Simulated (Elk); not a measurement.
**Whose spectrum is this?**

Method: Elk, PBE, RPA, without spin-orbit coupling, line width 0.2 eV (Lorentzian); metals get a typed carrier damping. The response is along the first axis of the cell.

E (eV), Im ε and a bar:
```
     0.25       0.00 
     0.50       0.00 
     0.75       0.01 
     1.00       0.01 
     1.25       0.01 
     1.50       0.01 
     1.75       0.02 
     2.00       0.02 
     2.25       0.03 
     2.50       0.03 
     2.75       0.04 
     3.00       0.05 #
     3.25       0.07 #
     3.50       0.10 #
     3.75       0.18 ##
     4.00       0.38 #####
     4.25       0.45 ######
     4.50       0.81 ##########
     4.75       1.06 #############
     5.00       0.95 ############
     5.25       0.96 ############
     5.50       1.21 ###############
     5.75       1.33 ################
     6.00       1.07 #############
     6.25       1.34 #################
     6.50       1.34 #################
     6.75       1.20 ###############
     7.00       1.35 #################
     7.25       1.38 #################
     7.50       1.21 ###############
     7.75       1.31 ################
     8.00       1.22 ###############
     8.25       1.11 ##############
     8.50       1.10 ##############
     8.75       1.19 ###############
     9.00       1.40 #################
     9.25       1.35 #################
     9.50       1.44 ##################
     9.75       1.63 ####################
    10.00       2.19 ###########################
    10.25       2.41 ##############################
    10.50       2.43 ##############################
    10.75       1.89 #######################
    11.00       1.45 ##################
    11.25       1.23 ###############
    11.50       1.16 ##############
    11.75       1.22 ###############
```

Question: To which candidate does it belong?
A. CdF2 (Fm-3m)
B. C (Fd-3m)
C. NaH (Fm-3m)
D. NaF (Fm-3m)

Answer: A. CdF2 (Fm-3m): ε∞ = 2.71 along the first axis, strongest peak along the first axis at 10.44 eV. The others: NaF (Fm-3m), ε∞ = 1.79 along the first axis, strongest peak along the first axis at 13.98 eV; NaH (Fm-3m), ε∞ = 2.84 along the first axis, strongest peak along the first axis at 5.55 eV; C (Fd-3m), ε∞ = 5.71 along the first axis, strongest peak along the first axis at 11.09 eV.

Wall times in the study that this comes from, which may hold more runs than are used here (Elk, PBE, LAPW), on shared hosts:

| run | formula | atoms | k-mesh | local-field cutoff | hardware | wall time |
| --- | --- | --- | --- | --- | --- | --- |
| SCF | CdF2 | 3 | 10×10×10 | – | 4 threads of Arm Neoverse V1 | 15 s |
| – | CdF2 | 3 | 10×10×10 | 2.2 1/bohr | 4 threads of Arm Neoverse V1 | 9.4 min |
| SCF | NaF | 2 | 13×13×13 | – | 4 threads of Arm Neoverse V1 | 8.4 s |
| – | NaF | 2 | 13×13×13 | 2.2 1/bohr | 4 threads of Arm Neoverse V1 | 2.4 min |
| SCF | NaH | 2 | 12×12×12 | – | 4 threads of Arm Neoverse V2 | 9.9 s |
| – | NaH | 2 | 12×12×12 | 2.2 1/bohr | 4 threads of Arm Neoverse V2 | 78 s |
| SCF | C | 2 | 17×17×17 | – | 4 threads of Arm Neoverse V2 | 12 s |
| – | C | 2 | 17×17×17 | 2.2 1/bohr | 4 threads of Arm Neoverse V2 | 89 s |

[Logs are printed without paths, hosts, clocks, repeated set-up lines and the standing remarks that a program may print on its own settings, such as how far it seeks lower states.]
